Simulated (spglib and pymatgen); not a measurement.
# LiMg$_{4}$H$_{13}$Os$_{2}$: a form to analyse

Data:

```xyz
40
Lattice="4.7275 0.0000 0.0000 -2.3637 4.0941 0.0000 0.0000 0.0000 18.4853" Properties=species:S:1:pos:R:3 pbc="T T T"
Li     2.3637     1.3647    13.8640
Li     0.0000     2.7294     4.6213
Mg     0.0000     0.0000    15.7369
Mg     0.0000     0.0000     2.7484
Mg     0.0000     0.0000     6.4943
Mg     0.0000     0.0000    11.9910
Mg     2.3637     1.3647     8.2809
Mg     0.0000     2.7294    10.2044
Mg     0.0000     2.7294    17.5235
Mg     2.3637     1.3647     0.9618
H      2.3637     2.7539    17.5383
H      0.0000     1.3402     0.9470
H     -1.2031     3.4240     8.2956
H      3.5668     0.6701    10.1896
H      1.1607     0.6701    17.5383
H      1.2031     3.4240     0.9470
H      0.0000     1.3402     8.2956
H      2.3637     2.7539    10.1896
H      3.5668     0.6701    17.5383
H     -1.2031     3.4240     0.9470
H      1.2031     3.4240     8.2956
H      1.1607     0.6701    10.1896
H      0.0000     4.0765     6.2761
H      2.3637     0.0176    12.2092
H      1.1972     2.0382    15.5188
H      1.1666     2.0559     2.9665
H     -1.1666     2.0559     6.2761
H      3.5303     2.0382    12.2092
H      2.3637     0.0176    15.5188
H      0.0000     4.0765     2.9665
H      1.1666     2.0559     6.2761
H      1.1972     2.0382    12.2092
H      3.5303     2.0382    15.5188
H     -1.1666     2.0559     2.9665
H      0.0000     0.0000    13.8640
H      0.0000     0.0000     4.6213
Os     2.3637     1.3647    16.5567
Os     0.0000     2.7294     1.9286
Os     0.0000     2.7294     7.3141
Os     2.3637     1.3647    11.1712
```

### Question
Find the space group, the conventional cell and the occupied Wyckoff positions.

### Answer
Hexagonal, point group 6/mmm, Pearson symbol hP40; the primitive cell holds 40 atoms. Sites, in one of the equivalent choices of origin:

Space group P6₃/mmc (No. 194); a = 4.7275 Å, b = 4.7275 Å, c = 18.4853 Å, α = 90.00°, β = 90.00°, γ = 120.00°

```csv
atom,site,symmetry,x,y,z
Li,2c,-6m2,0.3333,0.6667,0.2500
Mg,4e,3m.,0.0000,0.0000,0.1487
Mg,4f,3m.,0.6667,0.3333,0.0520
H,12k,.m.,0.1637,0.3273,0.0512
H,12k,.m.,0.0043,0.5022,0.1605
H,2b,-6m2,0.0000,0.0000,0.2500
Os,4f,3m.,0.3333,0.6667,0.1043
```

The structure is the DFT-relaxed one (GGA, GGA+U or r2SCAN) of Materials Project entry mp-696057. By spglib and pymatgen, symprec 0.01 Å.
